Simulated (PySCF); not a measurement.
Lowest triplet excitation (TDA) (eV) of eight silicon and germanium compounds: TDA-PBE beside TDA-CAM-B3LYP, computed with PySCF for isolated molecules in the bases named; differences from unrounded values. The eight are the first of their class met in an unordered collection, after screening for sound electronic states; none was chosen by its value. Each molecule has one DFT geometry for both levels.

| molecule | basis | TDA-CAM-B3LYP | TDA-PBE | difference |
|---|---|---|---|---|
| CH₃FO₂Si, SMILES F[SiH2]C(=O)O | def2-SVPD | 4.51 | 4.26 | -0.24 |
| C₃H₈GeSi, SMILES C#C[CH2][GeH2][SiH3] | def2-SVPD | 5.17 | 5.01 | -0.17 |
| C₃H₆FNSi, SMILES [C@@H](C#C)(N)[SiH2]F | def2-SVPD | 4.98 | 4.27 | -0.71 |
| C₂H₁₀GeSi, SMILES [SiH](C)([GeH3])C | def2-SVPD | 6.47 | 5.96 | -0.51 |
| C2H7ClO2Si, SMILES C(O)C[Si@@H](Cl)O | def2-SVPD | 6.99 | 5.83 | -1.16 |
| C3H7FOSi, SMILES C[SiH2][C@H](C=O)F | def2-SVPD | 3.65 | 3.42 | -0.23 |
| Ge(H)(Br)(Me)2 (C2H7BrGe), SMILES [CH3][GeH]([Br])[CH3] | def2-SVPD | 5.87 | 5.33 | -0.54 |
| Ge(H)2(vinyl)(OH) (C₂H₆GeO), SMILES C=[CH][GeH2][OH] | def2-SVPD | 4.25 | 4.34 | 0.09 |

TDA-PBE lies below TDA-CAM-B3LYP in 7 and above it in 1 of the eight; the mean signed difference is -0.43 and the largest -1.16 eV.
